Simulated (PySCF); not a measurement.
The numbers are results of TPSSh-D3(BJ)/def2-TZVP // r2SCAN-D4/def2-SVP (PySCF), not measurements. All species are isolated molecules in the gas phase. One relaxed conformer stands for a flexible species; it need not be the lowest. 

Reference species: [Zr(F)4] (neutral, multiplicity 1).

```json
{
 "mean_distance_from_the_central_atom_to_its_bonded_neighbours": "1.901 Å",
 "coordination_number": "4",
 "charge on the central atom (Mulliken)": "1.81 e"
}
```

Changed species: [Zr(OH)4] (4 of 4 F replaced by OH; the reference has 0 of 4 F replaced by OH).

Question: What does the change do to the mean distance from the central atom to its bonded neighbours, coordination number and charge on the central atom (Mulliken)?

Answer: the mean distance from the central atom to its bonded neighbours rises by 0.032 Å, to 1.933 Å; the coordination number hardly moves; the charge on the central atom (Mulliken) rises by 0.04 e, to 1.85 e.
